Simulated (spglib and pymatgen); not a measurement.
CuSeO₃: a form to analyse

Space group Pnma (No. 62); a = 6.152 Å, b = 7.307 Å, c = 5.477 Å, α = 90.00°, β = 90.00°, γ = 90.00°

```tsv
atom	site	symmetry	x	y	z
Cu	4b	-1	0.0000	0.0000	0.5000
Se	4c	.m.	0.0456	0.2500	0.0087
O	8d	1	0.2059	0.0676	0.9152
O	4c	.m.	0.0713	0.2500	0.3347
```

List the spots of the zero-order Laue zone for the beam along [110].

one of each Friedel pair, out to 0.73 1/Å (kinematic intensities, thin crystal, no double diffraction; above 0.5 % of the strongest):

| hkl | g (1/Å) | d (Å) | I (%) |
|---|---|---|---|
| 1 -1 1 | 0.280 | 3.569 | 6.9 |
| 1 -1 -1 | 0.280 | 3.569 | 6.9 |
| 002 | 0.365 | 2.738 | 100 |
| 1 -1 2 | 0.423 | 2.367 | 1.2 |
| 1 -1 -2 | 0.423 | 2.367 | 1.2 |
| 2 -2 0 | 0.425 | 2.353 | 9.1 |
| 2 -2 1 | 0.463 | 2.162 | 2.8 |
| 2 -2 -1 | 0.463 | 2.162 | 2.8 |
| 1 -1 3 | 0.588 | 1.702 | 2.1 |
| 1 -1 -3 | 0.588 | 1.702 | 2.1 |
| 3 -3 1 | 0.663 | 1.508 | 8.3 |
| 3 -3 -1 | 0.663 | 1.508 | 8.3 |
| 2 -2 3 | 0.693 | 1.442 | 1.0 |
| 2 -2 -3 | 0.693 | 1.442 | 1.0 |
| 004 | 0.730 | 1.369 | 11 |

The structure is the DFT-relaxed one (GGA, GGA+U or r2SCAN) of Materials Project entry mp-22414. By spglib and pymatgen, symprec 0.01 Å.
